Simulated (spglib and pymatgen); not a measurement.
Na₄GeO₄ structure problem

Space group P-1 (No. 2); a = 5.6576 Å, b = 5.6637 Å, c = 8.5459 Å, α = 81.35°, β = 71.36°, γ = 68.11°

```csv
atom,site,symmetry,x,y,z
Na,2i,1,0.9816,0.2345,0.0638
Na,2i,1,0.4474,0.7399,0.1037
Na,2i,1,0.1077,0.2271,0.6801
Na,2i,1,0.7411,0.2571,0.4870
Ge,2i,1,0.3429,0.2210,0.2552
O,2i,1,0.6634,0.0294,0.1377
O,2i,1,0.2035,0.4751,0.1240
O,2i,1,0.1392,0.0300,0.3046
O,2i,1,0.3520,0.3453,0.4286
```

Problem. Which reflections appear in the electron diffraction pattern down [011]?

Solution. one of each Friedel pair, out to 0.74 1/Å (kinematic intensities, thin crystal, no double diffraction; above 0.5 % of the strongest):

```
hkl     g (1/Å)  d (Å)  I (%)
------  -------  -----  -----
100       0.199  5.028    1.8
0 1 -1    0.231  4.336     20
1 1 -1    0.284  3.522     20
1 -1 1    0.324  3.088     12
200       0.398  2.514    6.4
2 1 -1    0.433  2.312    3.3
0 2 -2    0.461  2.168    1.7
1 2 -2    0.478  2.094    4.0
2 -1 1    0.485  2.060    5.0
1 -2 2    0.526  1.901     10
300       0.597  1.676    9.9
3 1 -1    0.611  1.638    100
3 -1 1    0.667  1.498    5.3
0 3 -3    0.692  1.445    2.5
3 2 -2    0.704  1.420    2.6
1 -3 3    0.745  1.343     17
```

Structure: Materials Project mp-2970, relaxed with DFT. Worked out with spglib and pymatgen to 0.01 Å.
